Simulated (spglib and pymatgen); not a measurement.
# Cu$_{2}$AgPS$_{4}$ in Pmn2₁

Space group Pmn2₁ (No. 31); a = 7.662 Å, b = 6.322 Å, c = 6.205 Å, α = β = γ = 90.00°

```
atom  site  symmetry       x       y       z
----  ----  --------  ------  ------  ------
Cu      4b         1  0.2474  0.1852  0.0097
Ag      2a       m..  0.0000  0.3528  0.5046
P       2a       m..  0.0000  0.6875  0.0006
S       4b         1  0.2787  0.1600  0.3781
S       2a       m..  0.0000  0.7197  0.3365
S       2a       m..  0.0000  0.3682  0.9112
```

Question: Expand the sites to the full conventional cell.

Answer: 16 atoms, in fractional coordinates:

```csv
atom,x,y,z
Cu,0.2474,0.1852,0.0097
Cu,0.2526,0.8148,0.5097
Cu,0.7474,0.8148,0.5097
Cu,0.7526,0.1852,0.0097
Ag,0.0000,0.3528,0.5046
Ag,0.5000,0.6472,0.0046
P,0.0000,0.6875,0.0006
P,0.5000,0.3125,0.5006
S,0.2213,0.8400,0.8781
S,0.2787,0.1600,0.3781
S,0.7213,0.1600,0.3781
S,0.7787,0.8400,0.8781
S,0.0000,0.7197,0.3365
S,0.5000,0.2803,0.8365
S,0.0000,0.3682,0.9112
S,0.5000,0.6318,0.4112
```

Structure: Materials Project mp-1105189, relaxed with DFT. Worked out with spglib and pymatgen to 0.01 Å.
